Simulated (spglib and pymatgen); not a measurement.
Nb(SBr)₂: a form to analyse

An unreduced description of a crystal follows.

```
Nb(SBr)2
1.0
    3.19835    -1.94684    -5.46461
    0.39637     4.09375    -5.19285
    6.34823    -3.70840     7.54540
Br Nb S
4 2 4
Cartesian
  3.30901   0.91975  -6.96375
  1.18252  -0.35028  -0.65922
  4.50398   0.25425  -0.54354
  5.57583  -2.96262   0.29638
  2.58943   1.72891  -1.85773
  3.09706  -1.82494   0.65498
  5.81271  -2.04984  -3.07866
  1.39274   1.04519  -3.94601
  3.07214   0.00697  -3.58871
  4.29375  -1.14122   2.74326
```

Q: Determine the space group and list the independent atoms.

A: Monoclinic, point group 2/m, Pearson symbol mS20; the primitive cell holds 10 atoms. Sites, in one of the equivalent choices of origin:

Space group C2/m (No. 12); a = 6.664 Å, b = 11.450 Å, c = 7.153 Å, α = 90.00°, β = 109.52°, γ = 90.00°

```csv
atom,site,symmetry,x,y,z
Nb,4g,2,0.0000,0.1257,0.0000
S,4i,m,0.1386,0.0000,0.3020
S,4i,m,0.3215,0.0000,0.1290
Br,8j,1,0.2691,0.2958,0.2298
```

Structure: Materials Project mp-1079264, relaxed with DFT. (spglib and pymatgen; tolerance 0.01 Å.)
